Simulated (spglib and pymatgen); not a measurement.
Space group Fm-3m (No. 225); a = b = c = 10.914 Å, α = β = γ = 90.00°

| atom | site | symmetry | x | y | z |
|---|---|---|---|---|---|
| Cs | 8c | -43m | 0.2500 | 0.2500 | 0.2500 |
| Na | 4b | m-3m | 0.5000 | 0.5000 | 0.5000 |
| Y | 4a | m-3m | 0.0000 | 0.0000 | 0.0000 |
| Cl | 24e | 4m.m | 0.0000 | 0.0000 | 0.2425 |

**Question.** Do the factor-group analysis of the Γ-point phonons.

**Answer.** Point group m-3m, 10 atoms in the primitive cell, 30 modes. Γ = A1g + Eg + T1g + 2T2g + 5T1u + T2u. Acoustic: T1u. IR active: 4T1u. Raman active: A1g + Eg + 2T2g. Silent: T1g + T2u. (Labels as in phonopy's character tables, standard setting.)

Structure: Materials Project mp-23120, relaxed with DFT. By spglib and pymatgen, symprec 0.01 Å.
